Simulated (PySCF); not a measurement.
Gas-phase reaction: SiHF + SiH2F2 + 3 HO2 + SiF3 ⇌ 3 SiF2(OH)2

Energies from PySCF (xtb for GFN2), thermal terms from the rigid-rotor harmonic-oscillator model, ideal gas at 1 bar. † marks an energy on the PBE0/def2-TZVP geometry and frequencies; other levels use their own. Open shells (unrestricted): HO2 (multiplicity 2), SiF3 (multiplicity 2); the rest are closed-shell singlets. GFN2 has no spin-polarisation term. B3LYP is the form with VWN-RPA correlation. No R ln 2 is added for the mirror-image form of SiF2(OH)2. SiHF, SiF2(OH)2: computed as isolated molecules; such fragments, hydroxides, amides, oligomers or adducts are transient or little studied in the gas. The harmonic model lacks anharmonicity and excited electronic states, which grow with temperature; levels with a mode under 35 cm⁻¹ are left out. Internal rotation in SiF2(OH)2 is treated as a harmonic vibration of one conformer, which makes the entropy rough.

ΔH° and ΔS° at 298 K: B3LYP/def2-TZVP† -2371 kJ, -495 J/K; BLYP/def2-TZVP† -2252 kJ, -495 J/K; GFN2-xTB -2513 kJ, -478 J/K.

With the heat capacities included, give log10 K (1 bar) at 800, 1000, 1400, 1600, 2500 K from B3LYP/def2-TZVP†, BLYP/def2-TZVP†, GFN2-xTB.


```tsv
T (K)	B3LYP/def2-TZVP†	BLYP/def2-TZVP†	GFN2-xTB
800	129.7	122.0	139.9
1000	99.1	92.9	107.4
1400	64.3	59.9	70.4
1600	53.5	49.6	58.9
2500	26.5	24.0	30.2
```
